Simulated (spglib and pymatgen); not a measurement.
**Cs₂TbCuCl₆ structure problem**

```xyz
10
Lattice="0.0000 5.2793 5.2793 5.2793 0.0000 5.2793 5.2793 5.2793 0.0000" Properties=species:S:1:pos:R:3 pbc="T T T"
Cs     7.9189     7.9189     7.9189
Cs     2.6396     2.6396     2.6396
Tb     0.0000     0.0000     0.0000
Cu     5.2793     5.2793     5.2793
Cl     2.6667     5.2793     5.2793
Cl     7.8919     5.2793     5.2793
Cl     5.2793     2.6667     5.2793
Cl     5.2793     7.8919     5.2793
Cl     5.2793     5.2793     2.6667
Cl     5.2793     5.2793     7.8919
```

**Question.** Reduce this cell to its standard setting and name the space group.

**Answer.** Cubic, point group m-3m, Pearson symbol cF40; the primitive cell holds 10 atoms. Sites, in one of the equivalent choices of origin:

Space group Fm-3m (No. 225); a = b = c = 10.5586 Å, α = β = γ = 90.00°

```tsv
atom	site	symmetry	x	y	z
Cs	8c	-43m	0.2500	0.2500	0.2500
Tb	4a	m-3m	0.0000	0.0000	0.0000
Cu	4b	m-3m	0.5000	0.5000	0.5000
Cl	24e	4m.m	0.0000	0.0000	0.2526
```

Structure: Materials Project mp-1113207, relaxed with DFT. Analysis: spglib and pymatgen, 0.01 Å.
